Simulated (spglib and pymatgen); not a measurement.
Total pair distribution g(r) of the ideal crystal, all pairs weighted alike, broadened by a Gaussian of σ = 0.08 Å:

```tsv
r (Å)	g(r)
2.2	0.00
2.3	0.01
2.4	0.33
2.5	1.61
2.6	1.65
2.7	0.36
2.8	0.02
2.9	0.16
3.0	1.64
3.1	4.01
3.2	2.94
3.3	1.70
3.4	0.95
3.5	0.25
3.6	0.74
3.7	1.77
3.8	2.76
3.9	3.17
4.0	1.12
4.1	0.10
4.2	0.00
4.3	0.00
4.4	0.04
4.5	0.34
4.6	0.61
4.7	0.29
4.8	0.42
4.9	0.66
5.0	0.89
5.1	0.84
5.2	0.32
5.3	0.50
5.4	0.89
5.5	1.17
5.6	2.30
5.7	1.93
5.8	1.03
5.9	1.20
6.0	2.07
```

### Question
Pick the candidate that matches the pair distribution.
A. Sm5Ge3C, P6₃/mcm (No. 193), a = b = 8.7361 Å, c = 6.6486 Å, α = β = 90.00°, γ = 120.00°
B. SmCO4, Pnma (No. 62), a = 7.2459 Å, b = 4.9379 Å, c = 8.4299 Å, α = β = γ = 90.00°
C. Sm2Al3Ge4, Cmce (No. 64), a = 5.9650 Å, b = 14.8663 Å, c = 7.9861 Å, α = β = γ = 90.00°
D. Sm2Co3Ge5, C2/c (No. 15), a = 11.2207 Å, b = 11.8373 Å, c = 5.8117 Å, α = γ = 90.00°, β = 120.08°

### Answer
A, Sm5Ge3C, P6₃/mcm (No. 193), a = b = 8.7361 Å, c = 6.6486 Å, α = β = 90.00°, γ = 120.00°

Other candidates: Sm2Co3Ge5, DFT-relaxed, Materials Project mp-1190439; Sm2Al3Ge4, DFT-relaxed, Materials Project mp-1190248; SmCO4, DFT-relaxed, Materials Project mp-1191822.

Structure: Materials Project mp-1188536, relaxed with DFT. By spglib and pymatgen, symprec 0.01 Å.
